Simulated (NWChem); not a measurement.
```json
[
 {"": "A", "SMILES": "[Br][AlH2]", "formula": "AlH2Br", "geometry optimised at": "PBE0/def2-SVP"},
 {"": "B", "SMILES": "O[C@@H]1[SiH2][SiH2][Si@H]1[SiH3]", "formula": "CH10OSi4", "geometry optimised at": "PBE-D3(BJ)/def2-SVP"},
 {"": "C", "SMILES": "C=C(F)C[SiH3]", "formula": "C3H7FSi", "geometry optimised at": "B3LYP/6-31G* (spherical d)"},
 {"": "D", "SMILES": "C(=C\\[SiH2]F)/C", "formula": "C3H7FSi", "geometry optimised at": "B3LYP/6-31G* (spherical d)"}
]
```

**Question.** Rank by vertical ionisation energy (ΔSCF), lowest first, as NWChem gives it at PBE/6-31G*. Flexible species stand in one conformer each, which need not be the lowest.

**Answer.** B (8.15 eV), C (9.01 eV), D (9.67 eV), A (10.17 eV)
